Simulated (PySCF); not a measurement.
Gas-phase reaction: 4 SnH3F ⇌ SnF2 + 3 SnH4 + 2 F

Method: PySCF energies plus ideal-gas RRHO corrections (1 bar). † marks an energy on the PBE0/def2-TZVP geometry and frequencies; other levels use their own. MP2 and CCSD(T) freeze the core. Open shells (unrestricted): F (multiplicity 2, electronic degeneracy 6); the rest are closed-shell singlets. Spin-orbit splitting is ignored; it lowers the true energy and changes the entropy of F. Sn: scalar-relativistic def2 core potential, no spin-orbit coupling. SnH3F: computed as isolated molecules; such fragments, hydroxides, amides, oligomers or adducts are transient or little studied in the gas. MP2 isn't extrapolated to the basis-set limit; its ΔH°(298 K) is 723.1 kJ in def2-SVP and 752.5 kJ in def2-TZVPP. CCSD(T) isn't extrapolated to the basis-set limit; its ΔH°(298 K) is 655.9 kJ in def2-SVP and 702.4 kJ in def2-TZVPP. The harmonic model lacks anharmonicity and excited electronic states, which grow with temperature; levels with a mode under 35 cm⁻¹ are left out.

| level | ΔE electronic, kJ | ΔH°(298 K), kJ | ΔS°(298 K), J/K | ΔG°(1400 K), kJ |
|---|---|---|---|---|
| BLYP/def2-TZVP† | 714 | 705 | 230 | 384 |
| CCSD(T)/def2-SVP† | 665 | 656 | 230 | 335 |
| CCSD(T)/def2-TZVPP† | 711 | 702 | 230 | 381 |
| HF/def2-TZVP† | 495 | 486 | 230 | 164 |
| M06-2X/def2-TZVP† | 782 | 773 | 230 | 451 |
| MP2/def2-SVP† | 732 | 723 | 230 | 402 |
| PBE/def2-SVP | 724 | 716 | 230 | 396 |
| PBE/def2-TZVP† | 746 | 737 | 230 | 416 |
| PBE0/def2-SVP† | 680 | 671 | 230 | 350 |
| PBE0/def2-TZVP | 711 | 702 | 230 | 381 |
| ωB97X-V/def2-TZVP† | 743 | 734 | 230 | 413 |
ΔH° is lowest at HF/def2-TZVP† and highest at M06-2X/def2-TZVP†. No reference value is set beside these.
